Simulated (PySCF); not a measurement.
Gas-phase reaction: (CH3)3SiH + CH3SiH3 = 4 CH4 + 2 Si

Computed with PySCF and rigid-rotor harmonic-oscillator thermochemistry at 1 bar. † marks an energy on the PBE0/def2-TZVP geometry and frequencies. CCSD(T) freezes the core. Open shells (unrestricted): Si (multiplicity 3, electronic degeneracy 9); the rest are closed-shell singlets. Spin-orbit splitting is ignored; it lowers the true energy and changes the entropy of Si. B3LYP is the form with VWN-RPA correlation. CCSD(T) isn't extrapolated to the basis-set limit. The harmonic model lacks anharmonicity and excited electronic states, which grow with temperature; levels with a mode under 35 cm⁻¹ are left out. Internal rotation in (CH3)3SiH, CH3SiH3 is treated as a harmonic vibration of one conformer, which makes the entropy rough.

ΔH° and ΔS° at 298 K: B3LYP/def2-TZVP† 734 kJ, 495 J/K; BLYP/def2-TZVP† 700 kJ, 495 J/K; CCSD(T)/def2-SVP† 687 kJ, 495 J/K.

Question: With the heat capacities included, give log10 K (1 bar) at 600, 800, 1400, 1600, 2500 K from B3LYP/def2-TZVP†, BLYP/def2-TZVP†, CCSD(T)/def2-SVP†.

Answer: 
```
T (K)  B3LYP/def2-TZVP†  BLYP/def2-TZVP†  CCSD(T)/def2-SVP†
-----  ----------------  ---------------  -----------------
600               -38.2            -35.3              -34.1
800               -22.5            -20.3              -19.5
1400               -2.9             -1.6               -1.1
1600                0.3              1.4                1.8
2500                8.0              8.7                8.9
```
